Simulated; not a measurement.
# CaSiSe3 (built on the sites of a database entry of CaSiO3): following an unstable mode

Aim: this structure of CaSiSe3 (built on the sites of a database entry of CaSiO3) is to be tested for unstable modes, and one is followed downhill.

Calculated with an electronic-structure code; DFT PBEsol, scalar-relativistic, plane waves, PAW.

The structure was built from a prototype and need not be the compound's stable phase.

## Step 1: The structure

It takes space group Pm-3m (No. 221, cubic). Conventional cell: a = 4.849 Å, b = 4.849 Å, c = 4.849 Å, α = 90.00°, β = 90.00°, γ = 90.00°. Nearest to Ca lie 12 Se at 3.43 Å. Si has 6 Se at 2.42 Å nearest. Se has 2 Si at 2.42 Å and 4 Ca at 3.43 Å nearest. Farther neighbours and most contacts between anions are not listed.

## Step 2: Phonons on a q mesh

The cell comes from relaxations at this level that are not shown. Stability and thermal properties need the whole zone. Linear response on a 2×2×2 q mesh gives force constants as far as a supercell of that size would.

Input file input.yaml:

```yaml
crystal:
  lattice:
    - [4.8490180453, 0.0, 0.0]
    - [0.0, 4.8490180453, 0.0]
    - [0.0, 0.0, 4.8490180453]
  atoms:
    - { symbol: Ca, position: [0.5, 0.5, 0.5] }
    - { symbol: Si, position: [0.0, 0.0, 0.0] }
    - { symbol: Se, position: [0.0, 0.5, 0.0] }
    - { symbol: Se, position: [0.0, 0.0, 0.5] }
    - { symbol: Se, position: [0.5, 0.0, 0.0] }
kpoints:
  mp_grid: { grid: [8, 8, 8] }
hamiltonian:
  xc: pbesol
scf:
  occupations: { method: methfessel_paxton, width: 0.2 }
output:
  eigenvalues: true
phonons:
  method: dfpt
  qmesh: [2, 2, 2]
  temperatures: { t_max: 1000, t_step: 50 }
  qpath:
    path:
      - [[0.0, 0.0, 0.0], [0.0, 0.5, 0.0], [0.5, 0.5, 0.0], [0.0, 0.0, 0.0], [0.5, 0.5, 0.5], [0.0, 0.5, 0.0]]
      - [[0.5, 0.5, 0.5], [0.5, 0.5, 0.0]]
    npoints: 10
```

Launch:

```console
> dft run input.yaml --threads 8 --pin off --max-ram 14336MiB --backend cpu --events-out ev --progress --plain --runs-dir out
```

Numbers of over 12 decimals in the logs are rounded to 6 here.

What it wrote:

```text
Engine: dft, x86_64-unknown-linux-gnu
Pseudopotentials: kind: paw
Pseudopotential: Ca, paw, valence charge 10, recommended cutoff 420 eV (normal), Ca.paw
Pseudopotential: Si, paw, valence charge 4, recommended cutoff 420 eV (normal), Si.paw
Pseudopotential: Se, paw, valence charge 16, recommended cutoff 420 eV (normal), Se.paw
Functional definition: PBEsol
  exchange = pbesol_x
  correlation = pbesol_c
Crystal: 5 atoms, lattice volume = 114.015 Å³
Basis set: ecut = 420 eV, 2205 PW (Γ), exchange–correlation on 72×72×72 points (8 copies of the dense FFT grid, shifted against one another)
Bands: 38, of which v1, the nominal top of the filled ones, is band 31 counted from 1 (30 counted from 0)
Symmetry: 48 space group operations
k-points: 35 of 512
Non-local potential: Ca, projectors of the file, l = 0: 3, l = 1: 2, l = 2: 2
Non-local potential: Si, projectors of the file, l = 0: 2, l = 1: 2, l = 2: 2
Non-local potential: Se, projectors of the file, l = 0: 2, l = 1: 2, l = 2: 3, l = 3: 1
PAW form: soft (Blöchl's): semilocal exchange-correlation on the pseudo side does not see the compensation charge
PAW frozen core: Ca, regenerated for the run's functional, and the local potential with it (the file was generated under x = pbe(κ = 0.804, μ = 0.219515), c = pbe(β = 0.066725))
PAW frozen core: Si, regenerated for the run's functional, and the local potential with it (the file was generated under x = pbe(κ = 0.804, μ = 0.219515), c = pbe(β = 0.066725))
PAW frozen core: Se, regenerated for the run's functional, and the local potential with it (the file was generated under x = pbe(κ = 0.804, μ = 0.219515), c = pbe(β = 0.066725))
PAW one-centre angular grid: Ca, 110 points (default); XC on 64 Gauss nodes
PAW one-centre angular grid: Si, 110 points (default); XC on 64 Gauss nodes
PAW one-centre angular grid: Se, 590 points (default); XC on 64 Gauss nodes
Initial density: superposition of atomic densities (neutral atoms: chi_scale 0, normalization atom), corrected by the library's trained network
Initial wavefunctions: pseudopotential atomic-orbital guess
Functional: x = pbesol(κ = 0.804, μ = 0.123457), c = pbesol(β = 0.046)
SCF iter   1: F=—  HF=-18691.012123 eV  |F-HF|=—  |Δ(HF+E_count)|=         —  Δρ=3.93e-3  dr2=2.96e-2  ethr=1.77e-3  ⟨swp⟩=7.5  Hψ=5855  notcnv=0
preconditioner: auto → Kerker (q_TF=auto, 2.465 Å⁻¹)  [metal: Δε(μ)=0.016 eV  Ē_g=8.712 eV  σ=0.200 eV  W_gap=0.07  n_scr=26 (ndim 8)  ℏωp=17.0 eV  f_vac=0.000  D(μ)=2.57/eV (n_scr^D=18)]
SCF iter   2: F=—  HF=-18691.006208 eV  |F-HF|=—  |Δ(HF+E_count)|=   5.92e-3  S|Δr|=    0.00e0  Δρ=2.38e-3  dr2=1.38e-2  ethr=4.78e-5  ⟨swp⟩=2.3  Hψ=2526  notcnv=0
SCF iter   3: F=—  HF=-18691.003637 eV  |F-HF|=—  |Δ(HF+E_count)|=   2.57e-3  S|Δr|=    0.00e0  Δρ=8.25e-4  dr2=2.48e-3  ethr=2.23e-5  ⟨swp⟩=2.0  Hψ=1473  notcnv=0
SCF iter   4: F=—  HF=-18691.003108 eV  |F-HF|=—  |Δ(HF+E_count)|=   5.28e-4  S|Δr|=    0.00e0  Δρ=2.66e-4  dr2=1.91e-4  ethr=3.99e-6  ⟨swp⟩=2.0  Hψ=1678  notcnv=0
SCF iter   5: F=—  HF=-18691.003078 eV  |F-HF|=—  |Δ(HF+E_count)|=   3.07e-5  S|Δr|=    0.00e0  Δρ=9.33e-5  dr2=2.57e-5  ethr=3.09e-7  ⟨swp⟩=2.3  Hψ=2299  notcnv=0
SCF iter   6: F=—  HF=-18691.003075 eV  |F-HF|=—  |Δ(HF+E_count)|=   2.93e-6  S|Δr|=    0.00e0  Δρ=4.35e-5  dr2=2.55e-6  ethr=4.14e-8  ⟨swp⟩=2.0  Hψ=2354  notcnv=0
SCF iter   7: F=—  HF=-18691.003072 eV  |F-HF|=—  |Δ(HF+E_count)|=   2.42e-6  S|Δr|=    0.00e0  Δρ=8.77e-6  dr2=1.21e-7  ethr=4.12e-9  ⟨swp⟩=2.0  Hψ=2393  notcnv=0
SCF iter   8: F=—  HF=-18691.003072 eV  |F-HF|=—  |Δ(HF+E_count)|=   2.56e-9  S|Δr|=    0.00e0  Δρ=2.07e-6  dr2=6.34e-9  ethr=1.95e-10  ⟨swp⟩=2.9  Hψ=2312  notcnv=0
SCF iter   9: F=—  HF=-18691.003072 eV  |F-HF|=—  |Δ(HF+E_count)|=  8.48e-10  S|Δr|=    0.00e0  Δρ=3.67e-7  dr2=2.25e-10  ethr=1.02e-11  ⟨swp⟩=2.3  Hψ=2382  notcnv=0
SCF iter  10: F=—  HF=-18691.003072 eV  |F-HF|=—  |Δ(HF+E_count)|=  7.28e-12  S|Δr|=    0.00e0  Δρ=9.68e-8  dr2=1.43e-11  ethr=1.00e-12  ⟨swp⟩=2.0  Hψ=1599  notcnv=0
SCF iter  11: F=-18691.003072 eV  HF=-18691.003072 eV  |F-HF|=0.00e0  |Δ(HF+E_count)|=  3.64e-12  S|Δr|=    0.00e0  Δρ=2.95e-8  dr2=1.33e-12  ethr=1.00e-12  ⟨swp⟩=9.6  Hψ=5710  notcnv=0
SCF 1 converged in 11 iterations: F = -18691.003072 eV  dr2 = 1.33e-12
  greatest PAW one-centre occupation: 1.000 electrons in one spin orbital (limit 2), on the Se atom at site 4 (counted from 0), in its partial waves of l = 2
Initial density: read from a saved state, or passed on in memory by an earlier SCF of this step, an earlier step, the calling program or the single point that the run made first
iter 1 solved again at ethr=2.56e-7 eV; its pass at ethr=3.10e-3 eV (dr2=1.59e-4 eV) is discarded
SCF iter   1: F=—  HF=-18691.003073 eV  |F-HF|=—  |Δ(HF+E_count)|=         —  Δρ=5.77e-7  dr2=3.01e-10  ethr=2.56e-7  ⟨swp⟩=3.0  Hψ=8886  notcnv=0
eigensolver tolerance schedule: the retry pair's looser diagonalisation over-reported the residual by 528915.83 of it (diagonalisation noise at an unbounded share of the residual, at the tolerance the schedule requests for it); recorded, not acted on — ethr = c·dr2/N_el stays at c = 1.0e-1
preconditioner: auto → Kerker (q_TF=auto, 2.465 Å⁻¹)  [metal: Δε(μ)=0.016 eV  Ē_g=8.801 eV  σ=0.200 eV  W_gap=0.07  n_scr=26 (ndim 8)  ℏωp=17.0 eV  f_vac=0.000  D(μ)=2.60/eV (n_scr^D=18)]
SCF iter   2: F=—  HF=-18691.003072 eV  |F-HF|=—  |Δ(HF+E_count)|=   5.42e-7  S|Δr|=    0.00e0  Δρ=3.04e-7  dr2=1.00e-10  ethr=1.00e-12  ⟨swp⟩=3.9  Hψ=3656  notcnv=0
SCF iter   3: F=—  HF=-18691.003072 eV  |F-HF|=—  |Δ(HF+E_count)|=  5.09e-11  S|Δr|=    0.00e0  Δρ=1.91e-7  dr2=3.50e-11  ethr=1.00e-12  ⟨swp⟩=1.0  Hψ=1330  notcnv=0
SCF iter   4: F=—  HF=-18691.003072 eV  |F-HF|=—  |Δ(HF+E_count)|=  1.09e-11  S|Δr|=    0.00e0  Δρ=1.18e-7  dr2=1.31e-11  ethr=1.00e-12  ⟨swp⟩=1.0  Hψ=1330  notcnv=0
SCF iter   5: F=-18691.003072 eV  HF=-18691.003072 eV  |F-HF|=3.64e-12  |Δ(HF+E_count)|=  3.64e-12  S|Δr|=    0.00e0  Δρ=3.80e-8  dr2=1.23e-12  ethr=1.00e-12  ⟨swp⟩=3.5  Hψ=3205  notcnv=0
SCF 2 converged in 5 iterations: F = -18691.003072 eV  dr2 = 1.23e-12
phonons: the bands overlap, so this run is a metal and interpolates without the dipole-dipole term. If the crystal is really an insulator or semiconductor, its LO-TO splitting is missing
NSCF: frozen V_eff on 35 k-points
NSCF: frozen V_eff on 125 k-points
DFPT response loops at q = (0, 0, 0) (fractional): preconditioner auto → Kerker (q_TF=auto, 2.465 Å⁻¹) (partly filled bands, converged f_vac=0.000); β = 1.00, the filter's whole step (`scf.mixing.beta` (0.50) is not read by the response loops under this deck's `scf.mixing.preconditioner`; to damp them name `kerker` or `kerker_dos`, under which they read `scf.mixing.beta`, and type it under 1.00, their step now; both keys bind the ground state too); Broyden in place of MSR1
NSCF: frozen V_eff on 250 k-points
DFPT response loops at q = (0, 0, -0.5) (fractional): mixed as the last ones told, above
NSCF: frozen V_eff on 250 k-points
DFPT response loops at q = (0, -0.5, -0.5) (fractional): mixed as the last ones told, above
NSCF: frozen V_eff on 250 k-points
DFPT response loops at q = (-0.5, -0.5, -0.5) (fractional): mixed as the last ones told, above
SCF converged after 11 iterations
Stability not checked: this state was not tested for a lower state beside it, because cold or Methfessel-Paxton smearing, or corrected tetrahedra, fill the levels in a way that the test cannot read (fill_not_monotonic; see scf.lower_state_search)
Free energy (F): -18691.003072 eV
Harris-Foulkes:  -18691.003072 eV  (|F-HF|=0.00e0)
Internal energy: -18690.999543 eV  (E = F + TS)
E sigma→0 (E₀):  -18691.002190 eV
Entropy (-TS):   -0.003530 eV (-0.706 meV/atom)
Fermi energy:    8.565692 eV
--- Per-component energies (eV) ---
  E_band       = -1244.865439
  E_kinetic    = 676.125641
  E_local      = -8109.968817  (includes V_loc(G=0)·N_el)
  E_nonlocal   = -1689.052670
  E_hartree    = 3902.492640
  E_xc         = -502.634348
  E_vxc        = -514.194431  (∫ρ·V_xc dr)
  E_paw        = -6938.188537  (= ΣΔE_a)
  E_vpaw       = 587.241412  (= ΣTr[D̂ρ^β])
  E_aug_tail   = -0.001829  (compensation charges beyond the density's cutoff)
  E_ewald      = -6032.947329
  E_core_change = 3.175706  (= ΣΔE_core)
  E_smearing   = -0.003530  (= −TS)
  E_closure    = -0.000000  (closes the sum)
  Σ components = -18691.003072   (vs F -18691.003072, Δ=0.00e0)
--- Band table (eV; the first three rows and the last of 35) ---
  k-point 0: bands = [... 27 lower, 7.4456, 7.4456, 7.7353, 7.7353, 7.7353, 10.8391, 10.8762, 10.8762, ... 3 higher]
  k-point 1: bands = [... 27 lower, 7.2634, 7.2634, 7.4888, 7.6489, 7.6489, 10.9807, 11.1837, 11.1978, ... 3 higher]
  k-point 2: bands = [... 27 lower, 6.8029, 6.8710, 7.3583, 7.5497, 7.5497, 11.2678, 11.3522, 11.8469, ... 3 higher]
  k-point 34: bands = [... 27 lower, 7.0651, 9.1676, 9.1676, 9.1676, 10.2858, 10.3481, 10.3481, 10.3481, ... 3 higher]
--- Phonons (Γ-DFPT): 4 representative perturbations + reference (Σ response iterations 12) ---
  ASR residual: 9.367e-6 → 0.000e0 eV/Å²; symmetrization residual: 3.966e-6 eV/Å²
  ASR residual per site (eV/Å²): 1.25e-6 9.37e-6 5.81e-6 5.81e-6 5.81e-6
  Γ frequencies (cm⁻¹): -102.53 -102.53 -102.53 -42.18 -42.18 -42.18 -38.98 -38.98 -38.98 0.00 0.00 0.00 226.49 226.49 226.49
--- Phonons (arbitrary-q DFPT): 4 irreducible q on the 2×2×2 mesh ---
  q = [0.0000, 0.0000, 0.0000] (star 1, of the zone-centre solve; hermiticity 9.45e-7, symmetrization 6.00e-12): -102.53 -102.53 -102.53 -42.18 -42.18 -42.18 -38.98 -38.98 -38.98 -0.00 -0.00 0.00 226.49 226.49 226.49
  q = [0.0000, 0.0000, -0.5000] (star 3, 9 solved perturbations in 975 linear systems a pass and spin channel, the states on 125 of 512 k-point pairs; hermiticity 6.27e-7, symmetrization 7.75e-12): -98.69 -84.73 -72.50 -72.50 -68.13 -68.13 -20.72 -20.72 46.86 46.86 48.35 190.71 222.60 222.60 282.66
  q = [0.0000, -0.5000, -0.5000] (star 3, 9 solved perturbations in 975 linear systems a pass and spin channel, the states on 125 of 512 k-point pairs; hermiticity 8.14e-7, symmetrization 1.00e-12): -103.27 -103.27 -93.62 -59.79 -59.79 -21.76 40.43 40.43 71.17 75.03 171.22 194.82 214.55 306.44 306.44
  q = [-0.5000, -0.5000, -0.5000] (star 1, 4 solved perturbations in 350 linear systems a pass and spin channel, the states on 125 of 512 k-point pairs; hermiticity 1.81e-7, symmetrization 6.96e-12): -100.50 -100.50 -100.50 -69.14 -69.14 -69.14 69.69 69.69 69.69 166.74 166.74 210.38 324.75 324.75 324.75
  sum rule: each row above includes the acoustic sum rule's correction from the zone centre's row sums; it moved no ω² by more than (0.30 cm⁻¹)²
  mesh force constants: q→R imaginary residual 3.71e-18; ASR residual 9.367e-6 → 0.000e0 eV/Å²; symmetrization residual 1.243e-14 eV/Å²
  interpolated dispersion: 62 rows × 15 modes
  density of states and harmonic sums: on the 14×14×14 q-mesh, interpolated from the force constants of a 2×2×2 supercell (no non-analytic term)
  largest difference from the sums on the solved wave vectors: F 1.91e-1 eV, S 2.65e-4 and C_V 7.42e-5 eV/K
  zero-point energy: 0.079977 eV/cell   skipped modes (ω ≤ 0): 812, of them read as no rigid motion or as one in doubt: 809 (6.639e0 modes/cell left out, lowest -103.27 cm⁻¹)   left out of the sums: 4.43e-1 of the cell's modes: C_V's classical limit lies that fraction below 3 k_B per atom; for a crystal, a wire or a layer, F and S can be off by more, and a phonons.interpolated_qmesh denser along its periods is the remedy for the sampling
```

It took 85 s on 8 threads of Intel Xeon 6975P-C (Granite Rapids), shared host; peak memory 1.8 GiB.

Reading the cycles: dr2 is the Hartree energy of the density residual (eV), the measure of convergence; HF is the Harris–Foulkes estimate of the energy, which meets the free energy F at convergence.

Numbers from this step:

```
volume per atom                                         : 22.80 Å³
gap on the k-mesh                                       : 0 eV
sum-rule residual before enforcement                    : 9.37e-6 eV/Å²
lowest frequency on the path                            : -103.3 cm⁻¹
point group                                             : m-3m
highest frequency on the path or at a solved wavevector : 324.8 cm⁻¹
highest optical mode at the zone centre (no LO-TO term) : 226.5 cm⁻¹
lowest optical zone-centre mode                         : -102.5 cm⁻¹
lowest mode on the q mesh (acoustic modes at Γ apart)   : -103.3 cm⁻¹
```

Frequencies (cm⁻¹) solved at each irreducible wavevector; negative means imaginary. Frequencies by wavevector, by row:

```tsv
q in reciprocal lattice units	star	mode 1	mode 2	mode 3	mode 4	mode 13	mode 14	mode 15
0 0 0	1	-102.5	-102.5	-102.5	-42.2	226.5	226.5	226.5
0 0 -0.5	3	-98.7	-84.7	-72.5	-72.5	222.6	222.6	282.7
0 -0.5 -0.5	3	-103.3	-103.3	-93.6	-59.8	214.6	306.4	306.4
-0.5 -0.5 -0.5	1	-100.5	-100.5	-100.5	-69.1	324.8	324.8	324.8
```

Interpolated from a 2×2×2 q mesh. The phonon branches at the labelled points (cm⁻¹):

```tsv
point	branch 1	branch 2	branch 3	branch 4	branch 12	branch 13	branch 14	branch 15
Γ	-102	-102	-102	-42	0	226	226	226
halfway	-92	-92	-82	-76	144	224	224	246
X	-99	-85	-72	-72	191	223	223	283
halfway	-100	-96	-85	-67	189	219	254	295
M	-103	-103	-94	-60	195	214	306	306
halfway	-94	-83	-82	-78	156	222	249	251
Γ	-102	-102	-102	-42	0	226	226	226
halfway	-91	-91	-88	-64	169	252	252	256
R	-100	-100	-100	-69	210	325	325	325
halfway	-99	-97	-88	-70	191	255	258	305
X	-99	-85	-72	-72	191	223	223	283
jump to R	-100	-100	-100	-69	210	325	325	325
halfway	-100	-100	-97	-66	201	260	316	316
M	-103	-103	-94	-60	195	214	306	306
```

Symmetry leaves 4 wavevectors to solve. The lowest mode among them, the acoustic zeros apart, lies at q = (0, -0.5, -0.5) and is imaginary, 103.3i cm⁻¹, so the energy falls along it.

## Step 3: The mode frozen in, largest atomic shift 0 Å

The mode followed lies at Γ with frequency 102.5i cm⁻¹ and is 3-fold degenerate, one of the unstable modes though not the softest. At small amplitude the distorted cell has space group no. 99 by a symmetry search on the positions. The undistorted cell that holds it gives the zero of energy on the same k mesh.

input.yaml, the sections that differ from step 2:

```yaml
output:
  forces: true
  stress: true
  eigenvalues: true
# crystal, kpoints, hamiltonian, scf: as in step 2
# phonons: removed
```

What it wrote:

```text
[...]
Crystal: 5 atoms, lattice volume = 114.015 Å³
Basis set: ecut = 420 eV, 2205 PW (Γ), exchange–correlation on 72×72×72 points (8 copies of the dense FFT grid, shifted against one another)
Bands: 38, of which v1, the nominal top of the filled ones, is band 31 counted from 1 (30 counted from 0)
Symmetry: 48 space group operations
[...]
k-points: 35 of 512
[...]
k-point 0: bands = [... 27 lower, 7.4456, 7.4456, 7.7353, 7.7353, 7.7353, 10.8391, 10.8761, 10.8761, ... 3 higher]
  k-point 1: bands = [... 27 lower, 7.2634, 7.2634, 7.4888, 7.6489, 7.6489, 10.9807, 11.1837, 11.1978, ... 3 higher]
  k-point 2: bands = [... 27 lower, 6.8029, 6.8710, 7.3583, 7.5497, 7.5497, 11.2678, 11.3521, 11.8468, ... 3 higher]
  k-point 34: bands = [... 27 lower, 7.0651, 9.1676, 9.1676, 9.1676, 10.2857, 10.3481, 10.3481, 10.3481, ... 3 higher]
[key lines of the parts left out:]
SCF converged after 8 iterations
Free energy (F): -18691.003072 eV
Fermi energy:    8.565694 eV
P = ⅓ Tr σ = 0.0025 GPa (0.025 kbar)
```

The job ended after 0.81 s (8 threads; peak memory 0.64 GiB).

Numbers from this step:

```yaml
pressure: 0.002489 GPa
energy_from_the_undistorted_cell: 0 meV/atom
```

The run ends at a pressure of 0.00 GPa.

## Step 4: The mode frozen in, largest atomic shift 0.32 Å

The atoms are moved along the unstable eigenvector, the largest shift by 0.32 Å, with the cell fixed.

input.yaml, the sections that differ from step 3:

```yaml
crystal:
  lattice:
    - [4.8490180453, 0.0, 0.0]
    - [0.0, 4.8490180453, 0.0]
    - [0.0, 0.0, 4.8490180453]
  atoms:
    - { symbol: Ca, position: [0.5, 0.5404349581, 0.5] }
    - { symbol: Si, position: [0.0, 0.0659927427, 0.0] }
    - { symbol: Se, position: [0.0, 0.5147735225, 0.0] }
    - { symbol: Se, position: [0.0, -0.0293819141, 0.5] }
    - { symbol: Se, position: [0.5, -0.0293819141, 0.0] }
# kpoints, hamiltonian, scf, output: as in step 3
```

What it wrote:

```text
[...]
Crystal: 5 atoms, lattice volume = 114.015 Å³
Basis set: ecut = 420 eV, 2205 PW (Γ), exchange–correlation on 72×72×72 points (8 copies of the dense FFT grid, shifted against one another)
Bands: 38, of which v1, the nominal top of the filled ones, is band 31 counted from 1 (30 counted from 0)
Symmetry: 8 space group operations
[...]
k-points: 75 of 512 (time reversal used)
[...]
k-point 0: bands = [... 27 lower, 7.3498, 7.3498, 7.6845, 7.8087, 7.8087, 10.7790, 10.9652, 11.0846, ... 3 higher]
  k-point 1: bands = [... 27 lower, 7.1924, 7.2024, 7.5274, 7.7068, 7.7145, 10.9852, 11.1296, 11.2051, ... 3 higher]
  k-point 2: bands = [... 27 lower, 6.7811, 6.8796, 7.4076, 7.5935, 7.7433, 11.2072, 11.2924, 11.9090, ... 3 higher]
  k-point 74: bands = [... 27 lower, 7.3337, 9.0594, 9.0594, 9.0953, 10.2621, 10.6006, 10.6006, 11.0260, ... 3 higher]
[key lines of the parts left out:]
SCF converged after 9 iterations
Free energy (F): -18691.070839 eV
Fermi energy:    8.571262 eV
P = ⅓ Tr σ = 1.1886 GPa (11.886 kbar)
```

It took 2.6 s on 8 threads; peak memory 0.68 GiB; 18 s of CPU time.

This step gave:

```yaml
pressure: 1.189 GPa
energy_from_the_undistorted_cell: -13.36 meV/atom
```

The energy, extrapolated to zero smearing, is -13.36 meV/atom against the undistorted cell.

The run ends at a pressure of 1.19 GPa, with forces up to 0.87 eV/Å.

## Step 5: Energy along the mode, all amplitudes (two of the runs are shown above)

An imaginary frequency means negative curvature, so the energy should fall and then rise again as anharmonic terms take over.

This step gave:

| Item | Value |
| --- | --- |
| depth at the lowest point sampled | 13.36 meV/atom |
| largest atomic shift at that point | 0.32 Å |

The energy from the parent by largest atomic shift:

```tsv
largest atomic shift (Å)	energy from the parent (meV/atom)
0.000	0
0.040	-0.477
0.080	-1.86
0.140	-5.27
0.220	-10.7
0.320	-13.4
0.450	12.1
```

Displacement at unit largest shift by atom:

```tsv
atom	x (Å)	y (Å)	z (Å)	size
Ca1	0.00	0.61	0.00	0.61
Si2	0.00	1.00	0.00	1.00
Se3	0.00	0.22	0.00	0.22
Se4	0.00	-0.45	0.00	0.45
Se5	0.00	-0.45	0.00	0.45
```

The lowest of the steps tried is at 0.32 Å, 13.4 meV/atom below the parent; the bottom of the well need not coincide with a step.

(Continued in part 2 of 2.)

[Logs are printed without paths, hosts, clocks, repeated set-up lines and the standing remarks that a program may print on its own settings, such as how far it seeks lower states.]

[Hosts, paths, dates, database ids (printed as entryN), source tags and the programs' standing remarks are cut or masked in the printed files.]
